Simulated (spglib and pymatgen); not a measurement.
Film: RbBiO3, Pm-3m (No. 221), a = b = c = 4.2598 Å, α = β = γ = 90.00°.

Substrate: Cu, Fm-3m (No. 225), a = b = c = 3.5774 Å, α = β = γ = 90.00°; face (110).

Task: Find a small coincidence cell for low-index faces of RbBiO3 on Cu (110), and its misfit.

Result: This is not unique; one that fits is lattice matching after Zur and McGill, cells up to 250 Å², about 3 % in length and 1 % in angle, strain as put on the film; geometry alone, chemistry at the interface ignored.

```
film face  film meshes  substrate meshes  area (Å²)  side 1 (Å)  side 2 (Å)  angle (°)  strain 1 (%)  strain 2 (%)
---------  -----------  ----------------  ---------  ----------  ----------  ---------  ------------  ------------
(001)               10                20      181.0       11.86       15.59       78.0          -1.5          +1.5
(110)                1                 3       27.1        4.38        6.20       90.0          +2.9          +2.9
(111)                6                21      190.0        6.20       30.67       90.0          +2.9          -2.0
(211)                3                15      135.7        6.20       21.91       90.0          +2.9          -1.0
```

Cu: Coordinates from mp-30 of the Materials Project (computed, not measured).

The structure is the DFT-relaxed one (GGA, GGA+U or r2SCAN) of Materials Project entry mp-975384. (spglib and pymatgen; tolerance 0.01 Å.)
